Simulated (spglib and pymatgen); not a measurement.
```cif
data_Cd4Cs4Te12Tm4
_chemical_formula_sum 'Cs4 Tm4 Cd4 Te12'
_space_group_name_H-M_alt 'Cmcm'
_space_group_IT_number 63
_space_group_name_Hall '-C 2c 2'
_cell_length_a 4.51553
_cell_length_b 17.37465
_cell_length_c 11.81866
_cell_angle_alpha 90.000
_cell_angle_beta 90.000
_cell_angle_gamma 90.000
loop_
_atom_site_label
_atom_site_type_symbol
_atom_site_symmetry_multiplicity
_atom_site_Wyckoff_symbol
_atom_site_fract_x
_atom_site_fract_y
_atom_site_fract_z
_atom_site_occupancy
Cs1 Cs 4 c 0.00000 0.24874 0.25000 1
Tm1 Tm 4 a 0.00000 0.00000 0.00000 1
Cd1 Cd 4 c 0.00000 0.53795 0.25000 1
Te1 Te 8 f 0.00000 0.61886 0.04390 1
Te2 Te 4 c 0.00000 0.06459 0.75000 1
```

Describe the stacking of atomic layers parallel to (100) and the surface mesh of an ideal cut.

Surface mesh 11.819 Å × 17.375 Å, angle 90.0°, area 205.35 Å². The stacking repeats (up to a lateral shift) every 2.258 Å. Layers (atoms within 0.1 Å grouped), per mesh:

```json
[
 {"layer": "1", "height (Å)": "0.00", "atoms": "Cd2 Cs2 Te6 Tm2", "gap to next (Å)": "2.26"}
]
```

The structure is the DFT-relaxed one (GGA, GGA+U or r2SCAN) of Materials Project entry mp-12496. By spglib and pymatgen, symprec 0.01 Å.
